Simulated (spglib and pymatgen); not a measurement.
```
CELL_PARAMETERS angstrom
     10.59075     0.00000     0.00000
      0.00000     7.13445     0.00000
     -2.29458     0.00000    10.47345
ATOMIC_POSITIONS crystal
  Sn 0.75199 0.92257 0.13330
  Sn 0.24801 0.07743 0.86670
  Sn 0.24801 0.42257 0.36670
  Sn 0.75199 0.57743 0.63330
  Br 0.80901 0.08568 0.95138
  Br 0.19099 0.91432 0.04862
  Br 0.19099 0.58568 0.54862
  Br 0.80901 0.41432 0.45138
  Br 0.93854 0.57456 0.81458
  Br 0.06146 0.42544 0.18542
  Br 0.06146 0.07456 0.68542
  Br 0.93854 0.92544 0.31458
  Br 0.68855 0.90192 0.57379
  Br 0.31145 0.09808 0.42621
  Br 0.31145 0.40192 0.92621
  Br 0.68855 0.59808 0.07379
  Br 0.56963 0.41486 0.69443
  Br 0.43037 0.58514 0.30557
  Br 0.43037 0.91486 0.80557
  Br 0.56963 0.08514 0.19443
```

Question: Write the same structure as an XYZ file.

Answer: 
```xyz
20
Lattice="10.5907 0.0000 0.0000 0.0000 7.1344 0.0000 -2.2946 0.0000 10.4735" Properties=species:S:1:pos:R:3 pbc="T T T"
Sn     7.6583     6.5820     1.3961
Sn     0.6379     0.5524     9.0773
Sn     1.7852     3.0148     3.8406
Sn     6.5110     4.1196     6.6328
Br     6.3850     0.6113     9.9642
Br     1.9112     6.5232     0.5092
Br     0.7639     4.1785     5.7459
Br     7.5323     2.9559     4.7275
Br     8.0707     4.0992     8.5315
Br     0.2254     3.0353     1.9420
Br    -0.9218     0.5319     7.1787
Br     9.2180     6.6025     3.2947
Br     5.9757     6.4347     6.0096
Br     2.3205     0.6997     4.4639
Br     1.1732     2.8675     9.7006
Br     7.1229     4.2670     0.7728
Br     4.4394     2.9598     7.2731
Br     3.8568     4.1747     3.2004
Br     2.7095     6.5270     8.4371
Br     5.5867     0.6074     2.0364
```

The structure is the DFT-relaxed one (GGA, GGA+U or r2SCAN) of Materials Project entry mp-23216. (spglib and pymatgen; tolerance 0.01 Å.)
